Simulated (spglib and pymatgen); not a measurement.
**TlSbS$_{2}$ structure problem**

Space group P-1 (No. 2); a = 6.3509 Å, b = 6.4771 Å, c = 7.0299 Å, α = 66.00°, β = 69.25°, γ = 88.81°

```json
[
 {"atom": "Tl", "site": "2i", "symmetry": "1", "x": "0.1294", "y": "0.3860", "z": "0.2563"},
 {"atom": "Sb", "site": "2i", "symmetry": "1", "x": "0.4093", "y": "0.0858", "z": "0.7511"},
 {"atom": "S", "site": "2i", "symmetry": "1", "x": "0.2177", "y": "0.9081", "z": "0.2097"},
 {"atom": "S", "site": "2i", "symmetry": "1", "x": "0.6289", "y": "0.2789", "z": "0.2700"}
]
```

Question: Which reflections appear in the electron diffraction pattern down [211]?

Answer: one of each Friedel pair, out to 0.91 1/Å (kinematic intensities, thin crystal, no double diffraction; above 0.5 % of the strongest):

```
hkl      g (1/Å)  d (Å)  I (%)
-------  -------  -----  -----
1 -1 -1    0.274  3.647     86
0 1 -1     0.286  3.492     21
1 -2 0     0.359  2.786     16
1 0 -2     0.431  2.322    7.0
2 -2 -2    0.548  1.824    100
2 -3 -1    0.571  1.751     14
0 2 -2     0.573  1.746    4.0
1 -3 1     0.589  1.699     28
2 -1 -3    0.663  1.509    4.8
2 -4 0     0.718  1.393    8.6
3 -4 -2    0.821  1.218     23
3 -3 -3    0.823  1.216     21
1 -4 2     0.853  1.172    6.7
0 3 -3     0.859  1.164    3.5
2 0 -4     0.861  1.161    1.1
3 -5 -1    0.914  1.095     19
```

The structure is the DFT-relaxed one (GGA, GGA+U or r2SCAN) of Materials Project entry mp-676540. By spglib and pymatgen, symprec 0.01 Å.
